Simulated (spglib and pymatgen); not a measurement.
## Rb: a form to analyse

An unreduced description of a crystal follows.

```yaml
crystal:
  lattice:
    - [2.53413, 2.53413, -3.72485]
    - [7.60239, -2.53413, -3.72485]
    - [5.06826, 0.00000, -7.44970]
  atoms:
    - { symbol: Rb, position: [0.17271, 0.97960, 0.22745] }
```

Task: What is the symmetry of this crystal? Give space group, standard cell and sites.

Result: Tetragonal, point group 4/mmm, Pearson symbol tI2; the primitive cell holds 1 atom. Sites, in one of the equivalent choices of origin:

Space group I4/mmm (No. 139); a = 5.0683 Å, b = 5.0683 Å, c = 7.4497 Å, α = 90.00°, β = 90.00°, γ = 90.00°

```json
[
 {"atom": "Rb", "site": "2a", "symmetry": "4/mmm", "x": "0.0000", "y": "0.0000", "z": "0.0000"}
]
```

Structure: Materials Project mp-975519, relaxed with DFT. By spglib and pymatgen, symprec 0.01 Å.
